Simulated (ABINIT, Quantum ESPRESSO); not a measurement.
A Quantum ESPRESSO input for a self-consistent single point of Li3Au (P1, 4 atoms in the cell) (DFT, PBEsol, plane waves, GBRV 1.5 ultrasoft (PBESOL) pseudopotentials):

```fortran
&control
 calculation = 'scf',
 prefix = 'run',
 outdir = './work',
 pseudo_dir = './',
 tprnfor = .true.,
 tstress = .true.,
/
&system
 ibrav = 0,
 nat = 4,
 ntyp = 2,
 ecutwfc = 40,
 ecutrho = 320,
 occupations = 'smearing',
 smearing = 'gaussian',
 degauss = 0.0073499,
/
&electrons
 conv_thr = 1e-10,
 mixing_beta = 0.4,
/
ATOMIC_SPECIES
Li     6.9400  li_pbesol_v1.4.uspp.F.UPF
Au   196.9666  au_pbesol_v1.uspp.F.UPF
CELL_PARAMETERS angstrom
  -2.0260500000     2.0260500000     3.8010700000
   2.0260500000    -2.0260500000     3.8010700000
   2.0260500000     2.0260500000    -3.8010700000
ATOMIC_POSITIONS crystal
Li    0.7456460000    0.2544640000    0.4876120000
Li    0.2516250000    0.7433250000    0.5119950000
Li    0.5114010000    0.4865270000   -0.0089130000
Au   -0.0086720000    0.0156840000    0.0093060000
K_POINTS automatic
7 7 8  0 0 0
```

Task: Translate this input to ABINIT.

Result: One input that does it (others would too):

```
# Li3Au, PseudoDojo nc-sr-04 PBEsol standard
pp_dirpath "./"
pseudos "Li.upf, Au.upf"
acell 4.7600304988 4.7600304988 4.7600304988 Angstrom
rprim
        -0.4256380291    0.4256380291    0.7985390012
         0.4256380291   -0.4256380291    0.7985390012
         0.4256380291    0.4256380291   -0.7985390012
natom 4
ntypat 2
znucl 3 79
typat 1 1 1 2
xcart
        -0.0136683862    3.7474886349    3.6812635403
         3.8428265860    0.0777030528    3.4690567243
         3.6993200167    3.8897891701    0.0491387749
        -3.6997986016    3.7710579866    7.1665035215
ecut 38
occopt 7
tsmear 0.1 eV
nband 19
kptopt 1
ngkpt 7 7 8
nshiftk 1
shiftk 0 0 0
nstep 100
tolvrs 1.0e-12
prtwf 0
prtden 0
```

Basis, cutoffs, solver keys and any potentials are the target program's own. This input uses DFT, PBEsol, plane waves, norm-conserving pseudopotentials (PseudoDojo nc-sr-04 PBEsol standard).

The starting cell comes from a database of computed structures (which also holds hypothetical and non-ambient phases and stackings), without a prior relaxation at this level. Its atoms were displaced at random from the sites of space group no. 139.
